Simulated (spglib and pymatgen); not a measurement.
Simulated powder pattern, Co Kα, λ = 1.79026 Å (kinematic, ideal powder, no thermal factors, no anomalous dispersion; the 14 strongest lines at most, above 1 %, up to 2θ = 90°):

| 2θ (°) | I/Imax (%) |
|---|---|
| 21.05 | 45 |
| 26.64 | 53 |
| 29.06 | 100 |
| 30.45 | 52 |
| 35.72 | 21 |
| 39.14 | 43 |
| 40.23 | 27 |
| 41.17 | 28 |
| 41.94 | 43 |
| 42.86 | 42 |
| 45.83 | 67 |
| 47.63 | 47 |
| 56.24 | 23 |
| 57.38 | 31 |

Task: Pick the candidate that matches the pattern.
A. La3TiAlS7, P6₃ (No. 173), a = b = 10.4124 Å, c = 5.8375 Å, α = β = 90.00°, γ = 120.00°
B. La3TiBeS7, P6₃ (No. 173), a = b = 10.3207 Å, c = 5.8181 Å, α = β = 90.00°, γ = 120.00°
C. La3MnAlS7, P6₃ (No. 173), a = b = 10.2482 Å, c = 6.0318 Å, α = β = 90.00°, γ = 120.00°
D. La3AlCdS7, P6₃ (No. 173), a = b = 10.3644 Å, c = 6.0826 Å, α = β = 90.00°, γ = 120.00°

Result: A, La3TiAlS7, P6₃ (No. 173), a = b = 10.4124 Å, c = 5.8375 Å, α = β = 90.00°, γ = 120.00°

Other candidates: La3MnAlS7, DFT-relaxed, Materials Project mp-866692; La3AlCdS7, DFT-relaxed, Materials Project mp-1191443; La3TiBeS7, DFT-relaxed, Materials Project mp-1191420.

Coordinates from mp-1191294 of the Materials Project (computed, not measured). Worked out with spglib and pymatgen to 0.01 Å.
